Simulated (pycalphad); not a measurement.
All values are pycalphad results on the COST 507 light-alloy database (1999) (1 atm), not direct measurements. No gas phase is included, though pure Zn would boil below 1177 °C. The database dates from 1999; later assessments differ in places, in temperatures and in the compounds included. Kinetics are ignored, which matters at the lower temperatures.

Task: How does the equilibrium phase assembly of Cu-59.7Zn (at.%) change on cooling from 1177 °C to 77 °C?

Result: 
```
T (°C)         phases above                   phases below
------  -------------------  -----------------------------
834.8                liquid            CUZN_GAMMA + liquid
832.5   CUZN_GAMMA + liquid                     CUZN_GAMMA
200.4            CUZN_GAMMA  ordered bcc (B2) + CUZN_GAMMA
```
Changes were sought between steps of 25 K, so a narrower field can be missed.

Database names, with the compositions (at.%) that they take in these runs: CUZN_GAMMA: Zn 60 Cu 39.
